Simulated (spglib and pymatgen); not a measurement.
H4IN: a form to analyse

Space group Imm2 (No. 44); a = 5.2831 Å, b = 7.2476 Å, c = 5.0393 Å, α = β = γ = 90.00°

```
atom  site  symmetry       x       y       z
----  ----  --------  ------  ------  ------
H       4c       .m.  0.1587  0.0000  0.8703
H       4d       m..  0.0000  0.1169  0.1049
I       2b       mm2  0.0000  0.5000  0.0100
N       2a       mm2  0.0000  0.0000  0.9907
```

Question: Compute the powder pattern for Ag Kα radiation (λ = 0.560885 Å).

Answer: Simulated powder pattern, Ag Kα, λ = 0.560885 Å (kinematic, ideal powder, no thermal factors, no anomalous dispersion; the 30 strongest lines at most, above 1 %, up to 2θ = 30°):

```
2θ (°)  d (Å)  I/Imax (%)          hkl
------  -----  ----------  -----------
7.53    4.269          76        (110)
7.77    4.137          71        (011)
8.82    3.646         100        (101)
8.88    3.624          49        (020)
12.19   2.642          21        (200)
12.53   2.570          77        (121)
12.78   2.520          18        (002)
14.47   2.226          33        (211)
14.67   2.197          16        (130)
14.79   2.178          16        (031)
14.85   2.170          32        (112)
15.10   2.135          22        (220)
15.58   2.069          21        (022)
17.70   1.823          15        (202)
18.86   1.711         8.5        (310)
19.21   1.681          16        (231)
19.42   1.662          11        (301)
19.50   1.656          16        (132)
19.74   1.636         7.8        (013)
19.83   1.629          21        (222)
19.91   1.623          20        (141)
20.18   1.601         9.5        (103)
21.39   1.511          16        (321)
22.08   1.464          15        (123)
22.85   1.416         9.6        (312)
23.26   1.391         9.3        (213)
25.21   1.285         9.7        (242)
26.47   1.225         8.2        (341)
26.52   1.222          13  (152)+(233)
27.04   1.200         7.8        (143)
```

Structure: Materials Project mp-34381, relaxed with DFT. (spglib and pymatgen; tolerance 0.01 Å.)
